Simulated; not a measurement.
# Functionals side by side, with their cost (level): MgGeP₂ (I-42d, 8 atoms in the cell)

Cell: a = 6.6740 Å, b = 6.6740 Å, c = 6.6740 Å, α = 129.04°, β = 129.04°, γ = 74.95°.

Program: an electronic-structure code, default PAW files; each row names its functional.

Base settings: basis.ecutwfc = 420 eV; kpoints.mp_grid.grid = 3 3 3; hamiltonian.xc = pbe0; hamiltonian.pseudopotentials = {kind: paw}, with the files named one by one; scf.occupations.method = fixed.

Differences are taken from PBE0, a reference of convenience: it is no measurement, and no ranking of the functionals follows. Where a row names another cutoff or potentials, its difference holds that change too.

Core times come from one kind of shared machine and are given to one figure; runs under 30 s give none.

The starting cell comes from a database of computed structures (which also holds hypothetical and non-ambient phases and stackings), without a prior relaxation at this level. Its lattice was rescaled by a random factor within 2.5 % of one.

```csv
level,gap on the mesh less reference (eV),largest difference in the force on any atom (eV/Å),core time / reference (rough)
"PBEsol (hamiltonian.pseudopotentials: {kind: paw}, with the files named one by one → {kind: paw} (the program's default PAW files))",-1.437,0.044,–
HSE06,-0.666,0.013,0.8
PBE0,0.000,0.000,1
```

PBEsol (hamiltonian.pseudopotentials: {kind: paw}, with the files named one by one → {kind: paw} (the program's default PAW files)) ran in under 30 s, against roughly 200 s for PBE0.

Keys are those of the program.
